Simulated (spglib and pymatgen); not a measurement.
## CrNiPO₅ in C2/c

```cif
data_Cr4Ni4O20P4
_chemical_formula_sum 'Cr4 Ni4 P4 O20'
_space_group_name_H-M_alt 'C2/c'
_space_group_IT_number 15
_space_group_name_Hall '-C 2yc'
_cell_length_a 7.48142
_cell_length_b 7.49938
_cell_length_c 7.09702
_cell_angle_alpha 90.000
_cell_angle_beta 121.492
_cell_angle_gamma 90.000
loop_
_atom_site_label
_atom_site_type_symbol
_atom_site_symmetry_multiplicity
_atom_site_Wyckoff_symbol
_atom_site_fract_x
_atom_site_fract_y
_atom_site_fract_z
_atom_site_occupancy
Cr1 Cr 4 d 0.25000 0.25000 0.50000 1
Ni1 Ni 4 b 0.00000 0.50000 0.00000 1
P1 P 4 e 0.00000 0.12275 0.75000 1
O1 O 4 e 0.00000 0.36396 0.25000 1
O2 O 8 f 0.06667 0.24541 0.62533 1
O3 O 8 f 0.31257 0.49715 0.10060 1
```

### Question
How many optical modes are there at Γ, of which symmetry, and which show in IR and Raman spectra?

### Answer
Point group 2/m, 16 atoms in the primitive cell, 48 modes. Γ = 8Ag + 10Bg + 14Au + 16Bu. Acoustic: Au + 2Bu. IR active: 13Au + 14Bu. Raman active: 8Ag + 10Bg. Silent: none. (Labels as in phonopy's character tables, standard setting.)

Structure: Materials Project mp-1226272, relaxed with DFT. (spglib and pymatgen; tolerance 0.01 Å.)
